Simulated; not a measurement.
Checking a run of the unnamed code on CaB2 (P1, 3 atoms in the cell). The aim is a self-consistent single point with DFT, PBEsol, plane waves, default PAW files made with PBE.

Cell that was meant: a = 4.3414 Å, b = 4.3414 Å, c = 4.3414 Å, α = 60.00°, β = 60.00°, γ = 60.00°.

Part of the input:

```yaml
crystal:
  lattice:
    - [0.000000, 1.624476, 1.624476]
    - [1.624476, 0.000000, 1.624476]
    - [1.624476, 1.624476, 0.000000]
  atoms:
    - { symbol: Ca, position: [0.007072, -0.000042, 0.008766] }
    - { symbol: B, position: [0.238897, 0.246791, 0.250587] }
```

Output, abridged:

```
WARN basis.ecutwfc = 420 eV, the default
WARN dft: RAYON_NUM_THREADS=1 ignored (pool sized by the plan → 1); use --threads N
   [... lines left out ...]
PAW frozen core: B, regenerated for the run's functional, and the local potential with it
Initial density: superposition of atomic densities (neutral atoms: chi_scale 0, normalization atom), corrected by the library's trained network
Initial wavefunctions: pseudopotential atomic-orbital guess
Eigensolver: davidson
Functional: x = pbesol(κ = 0.804, μ = 0.12345679012345678), c = pbesol(β = 0.046)
SCF iter   1: F=—  HF=-2042.391983 eV  |F-HF|=—  |Δ(HF+E_count)|=         —  Δρ=5.70e-1  dr2=1.21e1  ethr=1.77e-3  ⟨swp⟩=8.8  Hψ=29048  notcnv=0
all-band conjugate gradients solve this SCF's bands
preconditioner: auto → none
SCF iter   2: F=—  HF=-2039.619596 eV  |F-HF|=—  |Δ(HF+E_count)|=    2.77e0  Δρ=2.25e-1  dr2=1.54e0  ethr=1.77e-3  ⟨swp⟩=4.6  Hψ=10929  notcnv=0  defer=24
   [... lines left out ...]
SCF iter   5: F=—  HF=-2039.070246 eV  |F-HF|=—  |Δ(HF+E_count)|=   8.28e-5  Δρ=1.20e-3  dr2=3.72e-5  ethr=1.67e-5  ⟨swp⟩=2.8  Hψ=5207  notcnv=0  defer=24
SCF iter   6: F=—  HF=-2039.070253 eV  |F-HF|=—  |Δ(HF+E_count)|=   6.62e-6  Δρ=2.11e-4  dr2=1.67e-6  ethr=2.32e-7  ⟨swp⟩=2.7  Hψ=5343  notcnv=0  defer=24
SCF iter   7: F=-2039.070252 eV  HF=-2039.070253 eV  |F-HF|=6.34e-8  |Δ(HF+E_count)|=   8.23e-8  Δρ=4.45e-5  dr2=9.04e-8  ethr=6.25e-10  ⟨swp⟩=11.0  Hψ=25167  notcnv=0
SCF 1 converged in 7 iterations: F = -2039.070252 eV  dr2 = 9.04e-8
Free energy (F): -2039.070252 eV
Internal energy: -2039.067273 eV  (E = F + TS)
E sigma→0 (E₀):  -2039.068763 eV
Entropy (-TS):   -0.002979 eV (-0.993 meV/atom)
Fermi energy:    44.120392 eV
--- Forces (eV/Å), atoms counted from 1 ---
  atom   1  Ca    -3.20713218    -4.83246421    -2.19061749
  atom   2  B      1.71025338     2.97210790     3.04932397
  atom   3  B      1.49689899     1.86040429    -0.85872288
--- Stress (GPa, compression-positive) ---
     1694.035371      75.254075      26.999501
       75.254074    1690.099258       4.840599
       26.999503       4.840602    1707.491043
  P = ⅓ Tr σ = 1697.2086 GPa (16972.086 kbar)
  The stress holds the Pulay correction. Without it, at fixed plane waves, as pw.x and ABINIT print it: P = 1695.9854 GPa
```

Is anything amiss in this input, and did it matter?

The run is not sound. The fault is this: lattice multiplied by the bohr radius once too often. 1 bohr is 0.529 Å, so a mix-up scales every length by 1.89 or 0.529 and the volume by 6.75 or 0.148. To fix it, give the lengths in the unit that the key or card expects. The run converged in 7 iterations without an error; against the sound input the free energy rises by 18.0 eV/atom, the pressure goes from -6.13 to 1697 GPa and the largest force goes from 0.625 to 6.200 eV/Å.

An input that runs soundly differs in these lines (not the only fix; some lines may just follow from the change or write a value another way):
```diff
-    - [0.000000, 1.624476, 1.624476]
-    - [1.624476, 0.000000, 1.624476]
-    - [1.624476, 1.624476, 0.000000]
+    - [0.000000, 3.069815, 3.069815]
+    - [3.069815, 0.000000, 3.069815]
+    - [3.069815, 3.069815, 0.000000]
```

With that input, the run converged in 6 iterations: free energy E − TS (on the zero of these files) -2093.2002 eV; Fermi level (on the code's own zero) 4.25 eV; pressure -6.13 GPa; largest force (vector length) 0.625 eV/Å (DFT, PBEsol, plane waves, default PAW files made with PBE).

On the sound input: the starting cell was generated: these elements placed on a structure prototype, without a prior relaxation; it need not be a known phase or ordering of this composition. Its atoms were displaced at random. With a pressure of about -6 GPa the cell is away from its equilibrium volume at this level. The unnamed code's pressure includes its estimate of the finite-basis (Pulay) stress.

Keys are those of the unnamed code.
